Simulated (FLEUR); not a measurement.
FLEUR MaX-8.1 runs on several systems. Levels: (1) DFT, PBE, all-electron FLAPW, scalar-relativistic valence; (2) DFT, PBE, spin-polarised, all-electron FLAPW, scalar-relativistic valence. Common settings: task = ground state, itmax = 100, minDistance = 0.0001 me/bohr^3, imix = Anderson (default), alpha = 0.05 (default), maxIterBroyd = 15 (default), precondParam = 0 (default).

One run each, counts alone.

```tsv
no.	system	kind	level	k_mesh	jspins	fermiSmearingEnergy	cell edges (Å)	k-points after symmetry	basis functions	bands	layout	iterations
1	a generated cell (prototype structure at a guessed volume, not a measured phase) of Pd2Ru (space group I4/mmm), 3 atoms	metal, bulk	(1)	7×7×7	1	0.004 Hartree	4.6×4.6×4.6	40	352	36	4 ranks	18
2	a generated cell (prototype structure at a guessed volume, not a measured phase) of FeMo (space group P1 as run), 2 atoms, spin-polarised from a ferromagnetic start	metal, bulk, spin-polarised	(2)	8×8×6	2	0.004 Hartree	2.7×2.7×3.6	196	124	24	4 ranks	41
3	a generated cell (prototype structure at a guessed volume, not a measured phase) of NaCoCl3 (space group Pm-3m) (NaCoCl3), 5 atoms, spin-polarised from a ferromagnetic start	compound, bulk, spin-polarised	(2)	3×3×3	2	0.004 Hartree	4.7×4.7×4.7	4	650	35	4 ranks	50
4	a generated cell (prototype structure at a guessed volume, not a measured phase) of Nb3Sb (space group Fm-3m), 4 atoms	compound, bulk	(1)	7×7×7	1	0.001 Hartree	5.0×5.0×5.0	20	477	42	4 ranks	19
5	a generated cell (prototype structure at a guessed volume, not a measured phase) of HfNb (space group Pm-3m), 2 atoms	metal, bulk	(1)	7×7×7	1	0.004 Hartree	3.5×3.5×3.5	20	251	30	4 ranks	16
6	a generated cell (prototype structure at a guessed volume, not a measured phase) of NaTi (space group P1 as run), 2 atoms	metal, bulk	(1)	4×4×4	1	0.004 Hartree	3.7×3.7×3.7	36	284	17	4 ranks	15
```

Changes, each made alone in every run:
A. imix: Anderson (default) → pPulay
B. alpha: 0.05 (default) → 0.01

Problem. Where does each change help in iterations, and where does it hurt (bar: 25 % and three or more)?

Solution. 
- A helps for no system and costs for 1, 4, 5, 6; not converged: 2, 3. Ratios by kind (metal, bulk: 2.1 to 3.1).
- B helps for no system and costs for 2, 3, 6; within the bar: 1, 4, 5. Ratios by kind (metal, bulk: 1.1 to 1.3).

```
no.  before      A (ratio)  B (ratio)
---  ------  -------------  ---------
1        18       37 (2.1)   19 (1.1)
2        41  not converged   56 (1.4)
3        50  not converged   80 (1.6)
4        19       49 (2.6)   23 (1.2)
5        16       49 (3.1)   19 (1.2)
6        15       37 (2.5)   19 (1.3)
```

Pairs with a ratio agree in their result (bars such as 1.0 meV/atom in energy, 0.020 μB/atom in magnetization size).
